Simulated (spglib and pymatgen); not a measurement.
```cif
data_Mg4Pd8
_chemical_formula_sum 'Mg4 Pd8'
_space_group_name_H-M_alt 'Pnma'
_space_group_IT_number 62
_space_group_name_Hall '-P 2ac 2n'
_cell_length_a 5.48633
_cell_length_b 4.13586
_cell_length_c 8.09778
_cell_angle_alpha 90.000
_cell_angle_beta 90.000
_cell_angle_gamma 90.000
loop_
_atom_site_label
_atom_site_type_symbol
_atom_site_symmetry_multiplicity
_atom_site_Wyckoff_symbol
_atom_site_fract_x
_atom_site_fract_y
_atom_site_fract_z
_atom_site_occupancy
Mg1 Mg 4 c 0.16513 0.75000 0.40238 1
Pd1 Pd 4 c 0.15547 0.75000 0.07324 1
Pd2 Pd 4 c 0.42931 0.25000 0.23639 1
```

Task: Which lines does a powder of this crystal give with Cu Kα1 radiation (λ = 1.54056 Å)?

Result: Simulated powder pattern, Cu Kα1, λ = 1.54056 Å (kinematic, ideal powder, no thermal factors, no anomalous dispersion; the 30 strongest lines at most, above 1 %, up to 2θ = 90°):

```json
[
 {"2θ (°)": "19.53", "d (Å)": "4.542", "I/Imax (%)": "14", "hkl": "(101)"},
 {"2θ (°)": "21.93", "d (Å)": "4.049", "I/Imax (%)": "4.6", "hkl": "(002)"},
 {"2θ (°)": "24.14", "d (Å)": "3.683", "I/Imax (%)": "14", "hkl": "(011)"},
 {"2θ (°)": "27.35", "d (Å)": "3.258", "I/Imax (%)": "17", "hkl": "(102)"},
 {"2θ (°)": "29.18", "d (Å)": "3.058", "I/Imax (%)": "29", "hkl": "(111)"},
 {"2θ (°)": "35.03", "d (Å)": "2.559", "I/Imax (%)": "15", "hkl": "(112)"},
 {"2θ (°)": "39.38", "d (Å)": "2.286", "I/Imax (%)": "80", "hkl": "(210)"},
 {"2θ (°)": "39.65", "d (Å)": "2.271", "I/Imax (%)": "17", "hkl": "(202)"},
 {"2θ (°)": "39.85", "d (Å)": "2.260", "I/Imax (%)": "100", "hkl": "(013)"},
 {"2θ (°)": "40.99", "d (Å)": "2.200", "I/Imax (%)": "29", "hkl": "(211)"},
 {"2θ (°)": "43.74", "d (Å)": "2.068", "I/Imax (%)": "40", "hkl": "(020)"},
 {"2θ (°)": "47.20", "d (Å)": "1.924", "I/Imax (%)": "44", "hkl": "(203)"},
 {"2θ (°)": "51.16", "d (Å)": "1.784", "I/Imax (%)": "4.9", "hkl": "(301)"},
 {"2θ (°)": "52.36", "d (Å)": "1.746", "I/Imax (%)": "5.4", "hkl": "(122)"},
 {"2θ (°)": "56.44", "d (Å)": "1.629", "I/Imax (%)": "4.4", "hkl": "(204)"},
 {"2θ (°)": "60.50", "d (Å)": "1.529", "I/Imax (%)": "9.1", "hkl": "(222)"},
 {"2θ (°)": "66.30", "d (Å)": "1.409", "I/Imax (%)": "30", "hkl": "(223)"},
 {"2θ (°)": "69.44", "d (Å)": "1.352", "I/Imax (%)": "7.3", "hkl": "(401)"},
 {"2θ (°)": "69.60", "d (Å)": "1.350", "I/Imax (%)": "7.5", "hkl": "(006)"},
 {"2θ (°)": "71.31", "d (Å)": "1.322", "I/Imax (%)": "5.1", "hkl": "(215)"},
 {"2θ (°)": "73.37", "d (Å)": "1.289", "I/Imax (%)": "4.9", "hkl": "(314)"},
 {"2θ (°)": "76.85", "d (Å)": "1.239", "I/Imax (%)": "12", "hkl": "(412)"},
 {"2θ (°)": "77.41", "d (Å)": "1.232", "I/Imax (%)": "10.0", "hkl": "(230)"},
 {"2θ (°)": "77.72", "d (Å)": "1.228", "I/Imax (%)": "13", "hkl": "(033)"},
 {"2θ (°)": "78.47", "d (Å)": "1.218", "I/Imax (%)": "3.9", "hkl": "(231)"},
 {"2θ (°)": "82.13", "d (Å)": "1.173", "I/Imax (%)": "4.9", "hkl": "(413)"},
 {"2θ (°)": "83.02", "d (Å)": "1.162", "I/Imax (%)": "13", "hkl": "(216)"},
 {"2θ (°)": "85.78", "d (Å)": "1.132", "I/Imax (%)": "8.3", "hkl": "(421)"},
 {"2θ (°)": "85.93", "d (Å)": "1.130", "I/Imax (%)": "8.5", "hkl": "(026)"},
 {"2θ (°)": "89.41", "d (Å)": "1.095", "I/Imax (%)": "6.2", "hkl": "(414)"}
]
```

Coordinates from mp-12741 of the Materials Project (computed, not measured). Analysis: spglib and pymatgen, 0.01 Å.
